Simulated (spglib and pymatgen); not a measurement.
Space group I4/mmm (No. 139); a = b = 5.274 Å, c = 6.486 Å, α = β = γ = 90.00°

```tsv
atom	site	symmetry	x	y	z
Na	4d	-4m2	0.0000	0.5000	0.2500
H	8h	m.2m	0.2202	0.2202	0.0000
Pd	2a	4/mmm	0.0000	0.0000	0.0000
```

Q: Decompose the zone-centre vibrations into irreducible representations and say which are IR or Raman active.

A: Point group 4/mmm, 7 atoms in the primitive cell, 21 modes. Γ = A1g + A2g + 2B1g + B2g + 2Eg + 3A2u + B1u + 4Eu. Acoustic: A2u + Eu. IR active: 2A2u + 3Eu. Raman active: A1g + 2B1g + B2g + 2Eg. Silent: A2g + B1u. (Labels as in phonopy's character tables, standard setting.)

The structure is the DFT-relaxed one (GGA, GGA+U or r2SCAN) of Materials Project entry mp-643260. Worked out with spglib and pymatgen to 0.01 Å.
